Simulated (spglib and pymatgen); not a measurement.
Consider the following.

```
CELL_PARAMETERS angstrom
      4.18361     0.00000     0.00000
     -2.09181     3.62311     0.00000
      0.00000     0.00000     6.96498
ATOMIC_POSITIONS crystal
  Yb 0.00000 0.00000 0.00000
  Zn 0.33333 0.66667 0.63361
  Zn 0.66667 0.33333 0.36639
  As 0.33333 0.66667 0.25490
  As 0.66667 0.33333 0.74510
```

**Question.** What is the symmetry of this crystal? Give space group, standard cell and sites.

**Answer.** Trigonal, point group -3m, Pearson symbol hP5; the primitive cell holds 5 atoms. Sites, in one of the equivalent choices of origin:

Space group P-3m1 (No. 164); a = b = 4.1836 Å, c = 6.9650 Å, α = β = 90.00°, γ = 120.00°

| atom | site | symmetry | x | y | z |
|---|---|---|---|---|---|
| Yb | 1a | -3m. | 0.0000 | 0.0000 | 0.0000 |
| Zn | 2d | 3m. | 0.6667 | 0.3333 | 0.3664 |
| As | 2d | 3m. | 0.3333 | 0.6667 | 0.2549 |

Coordinates from mp-10314 of the Materials Project (computed, not measured). Worked out with spglib and pymatgen to 0.01 Å.
